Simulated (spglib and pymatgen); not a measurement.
## Pr2Ni7P4 in Pmn2₁

```cif
data_Ni14P8Pr4
_chemical_formula_sum 'Pr4 Ni14 P8'
_space_group_name_H-M_alt 'Pmn21'
_space_group_IT_number 31
_space_group_name_Hall 'P 2ac -2'
_cell_length_a 3.77271
_cell_length_b 9.26320
_cell_length_c 10.47778
_cell_angle_alpha 90.000
_cell_angle_beta 90.000
_cell_angle_gamma 90.000
loop_
_space_group_symop_operation_xyz
  'x, y, z'
  '-x+1/2, -y, z+1/2'
  '-x, y, z'
  'x+1/2, -y, z+1/2'
loop_
_atom_site_label
_atom_site_type_symbol
_atom_site_symmetry_multiplicity
_atom_site_Wyckoff_symbol
_atom_site_fract_x
_atom_site_fract_y
_atom_site_fract_z
_atom_site_occupancy
Pr1 Pr 2 a 0.00000 0.56310 0.00040 1
Pr2 Pr 2 a 0.50000 0.06060 0.28340 1
Ni1 Ni 2 a 0.00000 0.58280 0.30390 1
Ni2 Ni 2 a 0.00000 0.31820 0.26030 1
Ni3 Ni 2 a 0.00000 0.25300 0.90260 1
Ni4 Ni 2 a 0.00000 0.90360 0.08590 1
Ni5 Ni 2 a 0.00000 0.93890 0.47980 1
Ni6 Ni 2 a 0.00000 0.27470 0.67240 1
Ni7 Ni 2 a 0.50000 0.30480 0.07460 1
P1 P 2 a 0.50000 0.47600 0.21780 1
P2 P 2 a 0.00000 0.81570 0.28840 1
P3 P 2 a 0.00000 0.15740 0.08930 1
P4 P 2 a 0.00000 0.18500 0.47250 1
```

Problem. How many optical modes are there at Γ, of which symmetry, and which show in IR and Raman spectra?

Solution. Point group mm2, 26 atoms in the primitive cell, 78 modes. Γ = 26A1 + 13A2 + 13B1 + 26B2. Acoustic: A1 + B1 + B2. IR active: 25A1 + 12B1 + 25B2. Raman active: 25A1 + 13A2 + 12B1 + 25B2. Silent: none. (Labels as in phonopy's character tables, standard setting.)

Coordinates from mp-505805 of the Materials Project (computed, not measured). (spglib and pymatgen; tolerance 0.01 Å.)
